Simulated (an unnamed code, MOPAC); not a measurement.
Species: GeHCl2 (charge +1, singlet). SMILES of the parent species: [Cl][GeH][Cl]

Atoms: Cl1, Ge2, Cl3, H4. Bonds: Cl1-Ge2, Ge2-Cl3, Ge2-H4.

Bond lengths (Å) and angles (degrees) optimised at AM1 with MOPAC; PM7 with MOPAC; MNDO with MOPAC; MP2/6-31G* with LANL2DZ past Ar with the unnamed code, each started from the B3LYP-D3(BJ)/def2-TZVP structure (unnamed code) of the last column. A row stands for all coordinates that are equal there. 6-31G* holds six Cartesian d functions. No wavenumbers were computed at MNDO, MP2/6-31G* with LANL2DZ past Ar, so these may be saddle points.

```tsv
coordinate	AM1	PM7	MNDO	MP2/6-31G* with LANL2DZ past Ar	B3LYP-D3(BJ)/def2-TZVP
Cl1-Ge2	2.075	2.060	2.178	2.082	2.060
Ge2-H4	1.583	1.465	1.487	1.527	1.524
Cl1-Ge2-Cl3	112.7	107.5	114.9	118.2	117.9
Cl1-Ge2-H4	123.7	126.3	122.6	120.9	121.0
```

Mean signed difference of all 3 bond lengths from B3LYP-D3(BJ)/def2-TZVP: AM1 0.030 Å, PM7 -0.020 Å, MNDO 0.066 Å, MP2/6-31G* with LANL2DZ past Ar 0.016 Å.
